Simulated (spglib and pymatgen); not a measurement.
# PbO in Pca2₁

Space group Pca2₁ (No. 29); a = 5.791 Å, b = 5.955 Å, c = 5.452 Å, α = β = γ = 90.00°

```json
[
 {"atom": "Pb", "site": "4a", "symmetry": "1", "x": "0.0259", "y": "0.2786", "z": "0.2525"},
 {"atom": "O", "site": "4a", "symmetry": "1", "x": "0.3843", "y": "0.3845", "z": "0.3670"}
]
```

Problem. List all atoms of the conventional cell.

Solution. 8 atoms, in fractional coordinates:

```csv
atom,x,y,z
Pb,0.0259,0.2786,0.2525
Pb,0.4741,0.2786,0.7525
Pb,0.5259,0.7214,0.2525
Pb,0.9741,0.7214,0.7525
O,0.1157,0.3845,0.8670
O,0.3843,0.3845,0.3670
O,0.6157,0.6155,0.8670
O,0.8843,0.6155,0.3670
```

Coordinates from mp-550714 of the Materials Project (computed, not measured). By spglib and pymatgen, symprec 0.01 Å.
